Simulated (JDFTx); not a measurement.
| Property | Value |
|---|---|
| surface | YHg2(0001), Hg outermost, slab composition Y2Hg6 |
| bulk | YHg2, P6/mmm, lattice of mp-30725 (not re-optimised) |
| slab | 8 atoms in 5 planes, 1x1, 7.0 Å between the outermost planes |
| in-plane cell | 4.882 × 4.882 Å, 20.64 Å² |
| cell height | 23.0 Å |
| sampling | 6×6×1 k mesh, Fermi smearing 0.01 Ha, no spin polarisation |

Whether this polymorph is the ambient one wasn't checked.

Method: PBE, GBRV ultrasoft potentials, plane waves to 20/100 Ha, in a modified build of JDFTx. Vacuum. The outer atoms relax from bulk positions, keeping the cell's symmetry; the lattice is not PBE's own optimum in this code, and that strain can shift the moves by a few hundredths of an ångström. Input:

```
lattice \
  9.2248681905 -4.6124340953 0.0000000000 \
  0.0000000000 7.9889702030 0.0000000000 \
  0.0000000000 0.0000000000 43.4637008664
coords-type Lattice
ion Hg 0.6666666670 0.3333333330 -0.1518221740 1
ion Hg 0.3333333330 0.6666666670 -0.1518221740 1
ion Hg 0.6666666670 0.3333333330 0.0000000000 0
ion Hg 0.3333333330 0.6666666670 0.0000000000 0
ion Hg 0.6666666670 0.3333333330 0.1518221740 1
ion Hg 0.3333333330 0.6666666670 0.1518221740 1
ion Y 0.0000000000 0.0000000000 -0.0759110870 0
ion Y 0.0000000000 0.0000000000 0.0759110870 0
ion-species pseudo/hg_pbe_v1.upf
ion-species pseudo/y_pbe_v1.4.upf
elec-cutoff 20 100
elec-ex-corr gga-PBE
coulomb-interaction Slab 001
coulomb-truncation-embed 0 0 0
kpoint-folding 6 6 1
elec-smearing Fermi 0.01
lcao-params 10
elec-n-bands 62
electronic-scf nIterations 100 energyDiffThreshold 1e-07
ionic-minimize nIterations 10 energyDiffThreshold 1e-5 knormThreshold 4e-4
dump-name vac.$VAR
dump End State Ecomponents EigStats BandEigs Forces ElecDensity IonicPositions Fillings Kpoints Dtot
```

Problem. How far do the free atoms of the upper face move along the normal, and how much energy is released?

Solution. Hg (atom 5) -0.13 Å, Hg (atom 6) -0.13 Å (positive: outward). The free energy falls by 0.049 eV per cell, 19 mJ/m².
